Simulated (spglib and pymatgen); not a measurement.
The cell below is in an arbitrary setting: basis, origin, orientation and order of atoms are not standard.

```cif
data_O16Se4V2Y2
_chemical_formula_sum 'O16 Se4 V2 Y2'
_space_group_name_H-M_alt 'P 1'
_space_group_IT_number 1
_cell_length_a 7.36857
_cell_length_b 12.06017
_cell_length_c 13.02789
_cell_angle_alpha 155.156
_cell_angle_beta 55.556
_cell_angle_gamma 107.788
loop_
_space_group_symop_operation_xyz
  'x, y, z'
loop_
_atom_site_label
_atom_site_type_symbol
_atom_site_fract_x
_atom_site_fract_y
_atom_site_fract_z
_atom_site_occupancy
O1 O 0.66913 0.69303 0.77591 1
O2 O 0.61623 0.23863 0.10891 1
O3 O 0.30753 0.69303 0.77591 1
O4 O 0.58453 0.69303 0.99891 1
O5 O 0.18093 0.32983 0.40171 1
O6 O 0.09943 0.74783 0.44221 1
O7 O 0.00953 0.15683 0.48661 1
O8 O 0.59943 0.74783 0.44221 1
O9 O 0.07683 0.22403 0.95291 1
O10 O 0.09183 0.23863 0.75711 1
O11 O 0.78033 0.15683 0.21581 1
O12 O 0.64583 0.22403 0.88391 1
O13 O 0.24003 0.23863 0.10891 1
O14 O 0.43593 0.32983 0.64671 1
O15 O 0.94613 0.69303 0.99891 1
O16 O 0.46803 0.23863 0.75711 1
Se1 Se 0.64593 0.55603 0.54981 1
Se2 Se 0.74473 0.55603 0.95101 1
Se3 Se 0.26293 0.47003 0.38981 1
Se4 Se 0.21373 0.47003 0.93901 1
V1 V 0.39663 0.15343 0.84781 1
V2 V 0.89663 0.15343 0.84781 1
Y1 Y 0.38213 0.18243 0.37681 1
Y2 Y 0.88213 0.18243 0.37681 1
```

Q: What is the symmetry of this crystal? Give space group, standard cell and sites.

A: Orthorhombic, point group mm2, Pearson symbol oS48; the primitive cell holds 24 atoms. Sites, in one of the equivalent choices of origin:

Space group Aem2 (No. 39); a = 10.7438 Å, b = 7.3686 Å, c = 8.1102 Å, α = 90.00°, β = 90.00°, γ = 90.00°

```tsv
atom	site	symmetry	x	y	z
Y	4b	..2	0.5000	0.5000	0.3429
V	4a	..2	0.0000	0.0000	0.3574
Se	4c	.m.	0.2254	0.2500	0.1991
Se	4c	.m.	0.7006	0.2500	0.1561
O	8d	1	0.1759	0.0619	0.3148
O	4a	..2	0.0000	0.0000	0.0602
O	4c	.m.	0.0345	0.2500	0.8221
O	4c	.m.	0.3775	0.2500	0.2692
O	4c	.m.	0.6354	0.2500	0.3557
O	8d	1	0.6115	0.0692	0.0876
```

The structure is the DFT-relaxed one (GGA, GGA+U or r2SCAN) of Materials Project entry mp-1190417. Analysis: spglib and pymatgen, 0.01 Å.
